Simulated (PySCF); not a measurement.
Vertical excitations of a molecule C₃H₃BrF₂ from TDDFT-PBE/def2-SVPD (PySCF 2.14.0), as energy in eV (oscillator strength): 4.75 (0.000), 5.82 (0.004), 6.28 (0.311), 6.53 (0.037), 6.54 (0.000), 6.58 (0.000), 6.67 (0.006), 7.02 (0.002), 7.28 (0.005), 7.31 (0.003). Lowest triplet (TDA): 4.13 eV. Geometry optimised at B3LYP-D3(BJ)/def2-SVP. The values are those of a single conformer.

Question: Identify the compound among the candidates.
A) F[C@@H]1[C@H](F)[C@H]1Br
B) FC(F)/C=C\Br
C) C=C(Br)C(F)F
D) C/C(F)=C(\F)Br

Answer: D, C/C(F)=C(\F)Br
